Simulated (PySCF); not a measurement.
Gas-phase reaction: 2 CH3OCH3 + C2H4 → O2 + 2 C3H8

Energies from PySCF, thermal terms from the rigid-rotor harmonic-oscillator model, ideal gas at 1 bar. The comparison is the NASA 1993 polynomial table, which mixes measured and estimated data. † marks an energy on the PBE0/def2-TZVP geometry and frequencies; other levels use their own. Open shells (unrestricted): O2 (multiplicity 3); the rest are closed-shell singlets.

```
level               ΔH°(298 K), kJ
------------------  --------------
table                        106.4
M06-2X/def2-TZVP†              ___
PBE/def2-TZVP†                 ___
PBE0/def2-TZVP                66.8
r2SCAN/def2-TZVP†             62.1
ωB97M-V/def2-TZVP†             ___
```

Q: Complete the blanks.

A: 
- M06-2X/def2-TZVP†, ΔH°(298 K), kJ: 115.2
- PBE/def2-TZVP†, ΔH°(298 K), kJ: 68.8
- ωB97M-V/def2-TZVP†, ΔH°(298 K), kJ: 93.4
